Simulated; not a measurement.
# Mg on Ag(111): change of the work function, part 4 of 4

Aim: the work function of Ag(111) at several coverages of Mg (fcc site), and the dipole that each adsorbate carries.

Plane-wave DFT, PBE, built-in PAW.

So far, work function, upper face (eV): step 2 (the clean slab) 4.47; step 3 (37 atoms, coverage 0.111 ML, cell 3x3) 3.59; step 4 (17 atoms, coverage 0.25 ML, cell 2x2) 3.16.

## 5. Adsorbate added, k-mesh 6×6×1, coverage 0.5 ML (continued)

The density of states has structure finer than the step of the table below, so its rows give means over 0.25 eV, whole bins alone (the curve runs from -8 to 1.98 eV). Peaks (eV: height): -4.480: 75.2, -4.390: 72.9, -3.910: 73.2, -3.850: 82.4, -3.550: 69.4, -3.040: 74.3, -2.980: 89.1.

Table of density of states by energy, zero at the Fermi level; means over each step:

| energy (eV) | density of states (states/eV a cell) |
| --- | --- |
| -7.50 | 0 |
| -7.25 | 0.819 |
| -7.00 | 1.11 |
| -6.75 | 1.34 |
| -6.50 | 2.68 |
| -6.25 | 6.30 |
| -6.00 | 30.0 |
| -5.75 | 53.8 |
| -5.50 | 47.8 |
| -5.25 | 36.7 |
| -5.00 | 35.1 |
| -4.75 | 50.7 |
| -4.50 | 61.8 |
| -4.25 | 51.1 |
| -4.00 | 51.2 |
| -3.75 | 50.8 |
| -3.50 | 58.2 |
| -3.25 | 47.0 |
| -3.00 | 61.3 |
| -2.75 | 12.5 |
| -2.50 | 4.05 |
| -2.25 | 5.07 |
| -2.00 | 3.27 |
| -1.75 | 4.89 |
| -1.50 | 5.52 |
| -1.25 | 4.58 |
| -1.00 | 4.70 |
| -0.75 | 3.91 |
| -0.50 | 5.18 |
| -0.25 | 6.67 |
| 0.00 | 8.79 |
| 0.25 | 4.37 |
| 0.50 | 5.59 |
| 0.75 | 4.75 |
| 1.00 | 5.12 |
| 1.25 | 7.57 |
| 1.50 | 8.54 |
| 1.75 | 5.26 |

The relaxation took 6 steps and lowered the energy by 0.063 eV; the largest force on the free atoms ends at 0.0032 eV/Å.

The covered face has 3.66 eV, -0.81 eV against the clean one; the bare back face has moved by +0.05 eV, a measure of how thin the slab is.

## 6. The covered slab, k-mesh 12×12×1, coverage 1 ML

System of this step: Mg/Ag(111). The cell holds 5 atoms: 4 Ag and 1 Mg. Cell: a = 2.892 Å, b = 2.892 Å, c = 27.588 Å, α = 90.0°, β = 90.0°, γ = 60.0°. Vacuum lies along c.

Another coverage, to see how the dipoles act on each other as their distance changes.

input.yaml reads:

```yaml
crystal:
  lattice:
    - [2.8920667351, 0.0, 0.0]
    - [1.4460333675, 2.504603262, 0.0]
    - [0.0, 0.0, 27.5881159926]
  atoms:
    - { symbol: Ag, position: [0.0, 0.0, 0.3262274235] }
    - { symbol: Ag, position: [0.3333333333, 0.3333333333, 0.4118208944] }
    - { symbol: Ag, position: [0.6666666667, 0.6666666667, 0.4984045679] }
    - { symbol: Ag, position: [0.0, 0.0, 0.5858044552] }
    - { symbol: Mg, position: [0.3333333333, 0.3333333333, 0.6737725765] }
kpoints:
  mp_grid: { grid: [12, 12, 1] }
hamiltonian:
  xc: pbe
scf:
  occupations: { method: fermi_dirac, width: 0.1 }
  convergence: { dr2_threshold: 1.0e-08 }
efield:
  axis: 3
  dipole_correction: true
  ramp_position: 0.97
  ramp_width: 0.06
relax:
  f_tol: 0.02
  max_steps: 60
  constraints: [{ sites: [0, 1] }]
output:
  write_potential: true
  write_density: true
  volumetric_format: npy
```

Run with:

```console
$ dft run input.yaml --threads 4 --pin off --max-ram 16384MiB --backend cpu --events-out ev --progress --plain --runs-dir out
```

Numbers of over 12 decimals in the logs are rounded to 6 here.

Log:

```text
[...]
Crystal: 5 atoms, lattice volume = 199.834 Å³
Basis set: ecut = 420 eV, 3885 PW (Γ), exchange–correlation on 40×40×384 points (8 copies of the dense FFT grid, shifted against one another)
Bands: 52, of which v1, the nominal top of the filled ones, is band 43 counted from 1 (42 counted from 0)
Symmetry: 6 space group operations
[...]
--- Relaxed structure (3 steps of the walk, 3 accepted, 0 SCFs on fresh bases) ---
  F+E_penalty+E_count = -32285.39494369 eV   max|allowed force component| = 1.419e-3 eV/Å
  atoms:
[...]
- { symbol: Ag, position: [0.333333, 0.333333, 0.411821] }
    - { symbol: Ag, position: [0.666667, 0.666667, 0.498731] }
[...]
- { symbol: Mg, position: [0.333333, 0.333333, 0.675736] }
[key lines of the parts left out:]
SCF converged after 8 iterations
Free energy (F): -32285.394944 eV
Fermi energy:    4.333729 eV
Dipole field:    D = 0.017069 V/Å  (p = 0.018850 e·Å, saw-weighted, corrected)
Work function:   Φ+ = 3.9237 eV   Φ− = 4.3946 eV
```

Elapsed: 18 s, on 4 threads of Intel Xeon Platinum 8259CL at 2.50GHz (Skylake/Cascade Lake), shared host; peak memory 0.65 GiB; 68 s of CPU time.

The steps of the relaxation:

| step | energy less that of the first step (eV) | largest force component (eV/Å) |
| --- | --- | --- |
| 1 | 0.0000 | 0.0457 |
| 2 | -0.0009 | 0.0403 |
| 3 | -0.0013 | 0.0014 |

The run keeps the 6 symmetry operations that it works with, so distortions that break them were not tested.

The atoms that moved most (Å):

| atom | dx | dy | dz | length |
| --- | --- | --- | --- | --- |
| Mg5 | 0.000 | 0.000 | 0.054 | 0.054 |
| Ag4 | 0.000 | 0.000 | 0.030 | 0.030 |
| Ag3 | 0.000 | 0.000 | 0.009 | 0.009 |

The relaxed structure:

```xyz
5
Lattice="2.8921 0.0000 0.0000 1.4460 2.5046 0.0000 0.0000 0.0000 27.5881" Properties=species:S:1:pos:R:3
Ag    0.0000    0.0000    9.0000
Ag    1.4460    0.8349   11.3614
Ag    2.8921    1.6697   13.7591
Ag    0.0000    0.0000   16.1910
Mg    1.4460    0.8349   18.6423
```

The relaxation took 3 steps and lowered the energy by 0.0013 eV; the largest force on the free atoms ends at 0.0014 eV/Å.

The covered face has 3.92 eV, -0.55 eV against the clean one; the bare back face has moved by -0.05 eV, a measure of how thin the slab is.

## 7. Work function against coverage

This step: plane-wave DFT, PBE, built-in PAW; work function against coverage.

The runs are now put side by side.

This step gave:

```
work function of the clean face     : 4.469 eV
largest change of the work function : -1.306 eV
```

Work function of the covered face against coverage:

| coverage (adsorbates/nm²) | work function of the covered face (eV) |
| --- | --- |
| 0.00 | 4.47 |
| 1.53 | 3.59 |
| 3.45 | 3.16 |
| 6.90 | 3.66 |
| 13.81 | 3.92 |

The dipole per adsorbate comes from the change of the cell's dipole. Coverage, by row:

| coverage (1/nm²) | coverage (ML) | work function (eV) | change (eV) | dipole per adsorbate, positive end outwards (debye) | mean height of the added atoms over the highest substrate atom (Å) |
| --- | --- | --- | --- | --- | --- |
| 1.534 | 0.1111 | 3.594 | -0.8755 | 1.543 | 2.118 |
| 3.451 | 0.25 | 3.163 | -1.306 | 1.019 | 2.044 |
| 6.903 | 0.5 | 3.662 | -0.807 | 0.329 | 2.187 |
| 13.81 | 1 | 3.924 | -0.5457 | 0.094 | 2.451 |

## 8. Results

```json
{
  "work function of the clean face": "4.47 eV",
  "work function at 0.11 ML": "3.59 eV",
  "work function at 0.25 ML": "3.16 eV",
  "work function at 0.5 ML": "3.66 eV",
  "work function at 1 ML": "3.92 eV",
  "dipole per adsorbate at 0.11 ML, positive end outwards": "1.54 D"
}
```

**Reading.** Mg lowers the work function of Ag(111) at the lowest coverage, by 0.88 eV: the adsorbate layer has its positive end outwards. The dipole per adsorbate falls from 1.54 to 0.09 D as the layer fills. Neighbouring dipoles depolarise each other, and heights and bonding change with coverage too. The work function passes a minimum near 0.25 ML among the coverages run and rises again. The slab has 4 layers, at the tabulated experimental lattice constant, one starting site was run, and quantum-size effects of a slab this thin can reach one or two tenths of an eV.

[Logs are printed without paths, hosts, clocks, repeated set-up lines and the standing remarks that a program may print on its own settings, such as how far it seeks lower states.]

[Hosts, paths, dates, database ids (printed as entryN), source tags and the programs' standing remarks are cut or masked in the printed files.]

[Maps of the electrostatic potential energy from the program leave out the sawtooth potential of an applied field or a dipole correction, so their vacuum need not be flat; planar profiles and work functions include it.]

[The density of states shown here was stored with 400 of the rows of the run's finer table, so its peaks can read low, often by over a quarter, or be missed, and its means over a window can be off by a tenth or more.]
